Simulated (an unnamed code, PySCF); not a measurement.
Bond stretch in CH, doublet.

Levels: UKS-B3LYP/3-21G = unrestricted B3LYP/3-21G (PySCF); UCCSD = CCSD on UHF/aug-cc-pVTZ, frozen core run with the unnamed code; MRCISD+Q = FIC MRCISD+Q on CASSCF(5,5)/aug-cc-pVTZ, frozen core (unnamed code).

Total energies in hartree (comparable only within one method and basis):

```tsv
R / Å	UKS-B3LYP/3-21G	UCCSD	MRCISD+Q
0.90	-38.22017	-38.36885	-38.37313
0.94	-38.23684	-38.38434	-38.38864
1.00	-38.25330	-38.39925	-38.40356
1.05	-38.26112	-38.40587	-38.41020
1.07	-38.26309	-38.40737	-38.41171
1.13	-38.26592	-38.40879	-38.41317
1.16	-38.26593	-38.40811	-38.41251
1.20	-38.26484	-38.40607	-38.41052
1.24	-38.26274	-38.40303	-38.40752
1.28	-38.25987	-38.39920	-38.40375
1.37	-38.25143	-38.38865	-38.39340
1.53	-38.23275	-38.36695	-38.37227
1.71	-38.20973	-38.34237	-38.34909
1.87	-38.19006	-38.32297	-38.33127
1.99	-38.17766	-38.31089	-38.32008
2.21	-38.16182	-38.29517	-38.30456
2.49	-38.15085	-38.28545	-38.29294
2.80	-38.14504	-38.28171	-38.28704
3.03	-38.14286	-38.28068	-38.28508
3.37	-38.14120	-38.28002	-38.28375
3.95	-38.14021	-38.27965	-38.28302
4.58	-38.14002	-38.27954	-38.28283
```

The unrestricted determinant behind UKS-B3LYP/3-21G is spin-contaminated at 0.90 to 0.94, 1.87 to 4.58 Å (<S²> up to 1.8, against 0.75 for a pure doublet). The unrestricted determinant behind UCCSD is spin-contaminated at 0.90 to 4.58 Å (<S²> up to 1.8, against 0.75 for a pure doublet).
